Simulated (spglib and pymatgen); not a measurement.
Simulated powder pattern, Cu Kα1, λ = 1.54056 Å (kinematic, ideal powder, no thermal factors, no anomalous dispersion; the 14 strongest lines at most, above 1 %, up to 2θ = 90°):

| 2θ (°) | I/Imax (%) |
|---|---|
| 18.15 | 3.2 |
| 26.28 | 14 |
| 31.71 | 5.1 |
| 36.78 | 23 |
| 38.23 | 28 |
| 41.64 | 100 |
| 50.49 | 3.0 |
| 53.27 | 3.0 |
| 54.09 | 16 |
| 66.24 | 17 |
| 71.44 | 21 |
| 79.14 | 21 |
| 81.36 | 15 |
| 81.84 | 3.2 |

**Question.** Pick the candidate that matches the pattern.
A. CuCl, P6₃mc (No. 186), a = b = 3.7811 Å, c = 6.2172 Å, α = β = 90.00°, γ = 120.00°
B. PmAu3, Fm-3m (No. 225), a = b = c = 6.9624 Å, α = β = γ = 90.00°
C. CuAu3, P6₃/mmc (No. 194), a = b = 5.6387 Å, c = 4.7041 Å, α = β = 90.00°, γ = 120.00°
D. CuI, Pc (No. 7), a = 4.2860 Å, b = 8.5775 Å, c = 7.4248 Å, α = γ = 90.00°, β = 125.22°

**Answer.** C, CuAu3, P6₃/mmc (No. 194), a = b = 5.6387 Å, c = 4.7041 Å, α = β = 90.00°, γ = 120.00°

Other candidates: PmAu3, DFT-relaxed, Materials Project mp-1186538; CuI, DFT-relaxed, Materials Project mp-673245; CuCl, DFT-relaxed, Materials Project mp-1184046.

Structure: Materials Project mp-1184004, relaxed with DFT. By spglib and pymatgen, symprec 0.01 Å.
